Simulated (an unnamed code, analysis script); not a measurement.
# Stoner picture of Ni3Sb, part 2 of 2

Is Ni3Sb magnetic, nearly magnetic or plainly paramagnetic? E(M) and M(B) tell.

unnamed code; PBE, PAW set soft_1.

So far. Step 8 (Total moment fixed at 1.718 μB): The energy is 231 meV from the state without spin, and the largest site carries 0.548 μB.

## 9. Total moment fixed at 2.7 μB

Level of this step: unnamed-code DFT, collinear, total moment fixed by two Fermi levels; PBE, PAW set soft_1; PAW set soft_1 (unnamed code).

The input, input.yaml:

```yaml
crystal:
  lattice:
    - [3.6914833467, 0.0, 0.0]
    - [0.0, 3.6914833467, 0.0]
    - [0.0, 0.0, 3.6914833467]
  atoms:
    - { symbol: Ni, position: [0.0, 0.5, 0.5], spin: 0.9 }
    - { symbol: Ni, position: [0.5, 0.0, 0.5], spin: 0.9 }
    - { symbol: Ni, position: [0.5, 0.5, 0.0], spin: 0.9 }
    - { symbol: Sb, position: [0.0, 0.0, 0.0] }
magnetization:
  spin_polarized: true
  initial_magnetization: 2.7
  spin_locking: { lock_magnetization: hard }
kpoints:
  mp_grid: { grid: [11, 11, 11] }
hamiltonian:
  xc: pbe
  pseudopotentials: { kind: paw, paw: { folder: soft_1 } }
scf:
  occupations: { method: fermi_dirac, width: 0.1 }
  max_iter: 120
  convergence: { dr2_threshold: 1.0e-08 }
  lower_state_search: "off"
basis:
  ecutwfc: 420.0
```

Started as:

```console
$ dft run input.yaml --threads 1 --pin off --max-ram 2560MiB --backend cpu --events-out ev --progress --plain --runs-dir out
```

Numbers of over 12 decimals in the logs are rounded to 6 here.

Output:

```text
[...]
Crystal: 4 atoms, lattice volume = 50.304 Å³
Basis set: ecut = 420 eV, 1021 PW (Γ)
Bands: 44, of which v1, the nominal top of the filled ones, is band 35 counted from 1 (34 counted from 0)
Symmetry: 48 space group operations
[...]
k-points: 56 of 1331
[...]
Starting moments: Σ|m| = 2.7 μB on 3 of 4 sites
[...]
Absolute magnetization: 2.7324 μB (∫|ρ↑−ρ↓|, with the PAW one-centre terms)
[...]
Per-site moments (μB) at R_I (Å): [(0.826119, 1.076738), (0.826119, 1.076738), (0.826119, 1.076738), (0.134536, 1.076738)]
Free energy (F): -24003.527457 eV
[...]
Internal energy: -24003.451509 eV  (E = F + TS)
E sigma→0 (E₀):  -24003.489483 eV
Entropy (-TS):   -0.075948 eV (-18.987 meV/atom)
Fermi energy:    18.982489 (↑ 19.734036, ↓ 18.230941) eV
[...]
[key lines of the parts left out:]
SCF converged after 11 iterations
Magnetization: 2.7000 μB (35.8500 up, 33.1500 down)
```

Run time: 14 s. Hardware: 1 thread of Arm Neoverse V2, shared host; peak memory 0.45 GiB.

The energy is 739 meV from the state without spin, and the largest site carries 0.826 μB.

7 more runs differ from these in the same keys alone and are tabled below.

## 10. No field, tight threshold

A field gives a second route to the same curve. A thousand tesla shift each spin by 58 meV, and the threshold is tightened so that small induced moments are resolved.

input.yaml, the sections that differ from step 9:

```yaml
crystal:
  lattice:
    - [3.6914833467, 0.0, 0.0]
    - [0.0, 3.6914833467, 0.0]
    - [0.0, 0.0, 3.6914833467]
  atoms:
    - { symbol: Ni, position: [0.0, 0.5, 0.5], spin: 0.3 }
    - { symbol: Ni, position: [0.5, 0.0, 0.5], spin: 0.3 }
    - { symbol: Ni, position: [0.5, 0.5, 0.0], spin: 0.3 }
    - { symbol: Sb, position: [0.0, 0.0, 0.0] }
magnetization:
  spin_polarized: true
scf:
  occupations: { method: fermi_dirac, width: 0.1 }
  max_iter: 120
  convergence: { dr2_threshold: 1.0e-10 }
  lower_state_search: "off"
# kpoints, hamiltonian, basis: as in step 9
```

Output:

```text
[...]
Crystal: 4 atoms, lattice volume = 50.304 Å³
Basis set: ecut = 420 eV, 1021 PW (Γ)
Bands: 42, of which v1, the nominal top of the filled ones, is band 35 counted from 1 (34 counted from 0)
Symmetry: 48 space group operations
[...]
k-points: 56 of 1331
[...]
Starting moments: Σ|m| = 0.9 μB on 3 of 4 sites
[...]
Per-site moments (μB) at R_I (Å): [(-2.4745347947248874e-6, 1.076738), (-2.4745347946096507e-6, 1.076738), (-2.4745347946358774e-6, 1.076738), (-4.037285996874977e-7, 1.076738)]
Free energy (F): -24004.266535 eV
[...]
Internal energy: -24004.156003 eV  (E = F + TS)
E sigma→0 (E₀):  -24004.211269 eV
Entropy (-TS):   -0.110531 eV (-27.633 meV/atom)
Fermi energy:    18.811231 eV
[...]
[key lines of the parts left out:]
SCF converged after 17 iterations
Magnetization: -0.0000 μB (34.5000 up, 34.5000 down)
```

It took 20 s on 1 thread; peak memory 0.45 GiB.

The net moment is 0 μB a cell.

## 11. Field of 2000 T

Changes to input.yaml since step 10:

```diff
@@ -12,2 +12,3 @@
   spin_polarized: true
+  magnetic_field: 2000.0
 kpoints:
```

Output:

```text
[...]
Crystal: 4 atoms, lattice volume = 50.304 Å³
Basis set: ecut = 420 eV, 1021 PW (Γ)
Bands: 42, of which v1, the nominal top of the filled ones, is band 35 counted from 1 (34 counted from 0)
Symmetry: 48 space group operations
[...]
k-points: 56 of 1331
[...]
Starting moments: Σ|m| = 0.9 μB on 3 of 4 sites
[...]
Absolute magnetization: 0.8636 μB (∫|ρ↑−ρ↓|, with the PAW one-centre terms)
[...]
Per-site moments (μB) at R_I (Å): [(0.265575, 1.076738), (0.265575, 1.076738), (0.265575, 1.076738), (0.027516, 1.076738)]
Free energy (F): -24004.317472 eV
[...]
Internal energy: -24004.218452 eV  (E = F + TS)
E sigma→0 (E₀):  -24004.267962 eV
Entropy (-TS):   -0.099020 eV (-24.755 meV/atom)
Fermi energy:    18.792439 eV
[...]
[key lines of the parts left out:]
SCF converged after 16 iterations
Magnetization: 0.8197 μB (34.9099 up, 34.0901 down)
```

Run time: 19 s. Hardware: 1 thread; peak memory 0.45 GiB.

The net moment is 0.82 μB a cell.

The other 2 runs of this kind were made alike; their results stand in the table below.

## 12. Analysis

Table of energy less the state without spin by total moment:

| total moment (μB/cell) | energy less the state without spin (meV/cell) |
| --- | --- |
| 0.00 | 0 |
| 0.24 | 3.56 |
| 0.49 | 14.8 |
| 0.74 | 34.9 |
| 0.98 | 65.1 |
| 1.23 | 106 |
| 1.47 | 161 |
| 1.72 | 231 |
| 1.96 | 323 |
| 2.21 | 435 |
| 2.46 | 573 |
| 2.70 | 739 |

The field that holds a moment is half the difference of the two Fermi levels over μB.

The field that holds the moment by total moment:

| total moment (μB/cell) | field that holds the moment (T) |
| --- | --- |
| 0.245 | 509 |
| 0.491 | 1088 |
| 0.736 | 1754 |
| 0.982 | 2505 |
| 1.227 | 3347 |
| 1.473 | 4349 |
| 1.718 | 5644 |
| 1.964 | 7165 |
| 2.209 | 8751 |
| 2.455 | 10603 |
| 2.700 | 12984 |

Site moments:

| total (μB) | Ni no. 1 (μB) | Ni no. 2 (μB) | Ni no. 3 (μB) | Sb no. 4 (μB) |
| --- | --- | --- | --- | --- |
| 0.245 | 0.0789 | 0.0789 | 0.0789 | 0.0088 |
| 0.491 | 0.1585 | 0.1585 | 0.1585 | 0.0173 |
| 0.736 | 0.2383 | 0.2383 | 0.2383 | 0.025 |
| 0.982 | 0.3183 | 0.3182 | 0.3182 | 0.0326 |
| 1.227 | 0.3968 | 0.3968 | 0.3968 | 0.0411 |
| 1.473 | 0.4738 | 0.4738 | 0.4738 | 0.0515 |
| 1.718 | 0.5483 | 0.5483 | 0.5483 | 0.0644 |
| 1.964 | 0.6205 | 0.6205 | 0.6205 | 0.0799 |
| 2.209 | 0.6907 | 0.6907 | 0.6907 | 0.0969 |
| 2.455 | 0.7597 | 0.7597 | 0.7597 | 0.1148 |
| 2.7 | 0.8261 | 0.8261 | 0.8261 | 0.1345 |

Total moment against field:

| field (T) | total moment (μB/cell) |
| --- | --- |
| 0 | -7.2e-6 |
| 500 | 0.241 |
| 1000 | 0.456 |
| 2000 | 0.820 |

A Landau fit E = a2 M² + a4 M⁴ + a6 M⁶ (meV, μB) and the Stoner form E ≈ M² (1/2N − I/4), with the slope taken at the first fixed moment:

Numbers from this step:

```
density of states at the Fermi level, no spin : 3.495 states/eV/cell, both spins, broadened by the smearing
Landau coefficients a2, a4, a6                : 61.49, 6.032, -0.07693 meV/μB², meV/μB^4, meV/μB^6
r.m.s. miss of the Landau fit                 : 0.3114 meV
Stoner parameter I                            : 0.3319 eV, of the cell
I·N/2                                         : 0.5800 I N / 2 from the slope at the first moment; over 1: unstable to a moment
```

## 13. What came out

- state of the free run: non-magnetic
- net moment of the free run: 0 μB
- energy of the free run from the state without spin: 0 meV a cell
- lowest of the fixed moments tried: M = 0 μB, 0 meV
- dM/dB between 0 and 500 T: 0.482 μB a cell per 1000 T

In words: From parallel starts in this cell no moment survives, so no ferromagnetic state is found at this level (opposed orders were not tried), and it is far: a cell moment of 1.5 μB costs 169 meV. E(M) is lowest at M = 0 and costs 739 meV at 2.7 μB. I·N/2 = 0.58 is under 1; exchange enhances the spin susceptibility by about 1/(1 − I·N/2) = 2.4. The two routes can be compared: 2000 T induce 0.820 μB, and the fixed-moment runs need about 2000 T for that moment, by interpolation. The field acts on spins alone. The 15 fixed-moment and field runs took 6.6 min of wall time, added up. Energies are free energies at a smearing of 0.1 eV, and with partly filled levels differences shift, at times strongly, as the smearing goes to zero. In doubt: the program's search for lower states was switched off, so a lower magnetic state than those reached may exist.

[Logs and program files are shortened in this print: banners, set-up blocks, solver, clock and traceback lines can be left out without a mark of their own.]

[Logs are printed without paths, hosts, clocks, repeated set-up lines and the standing remarks that a program may print on its own settings, such as how far it seeks lower states.]

[Hosts, paths, dates, database ids (printed as entryN), source tags and the programs' standing remarks are cut or masked in the printed files.]
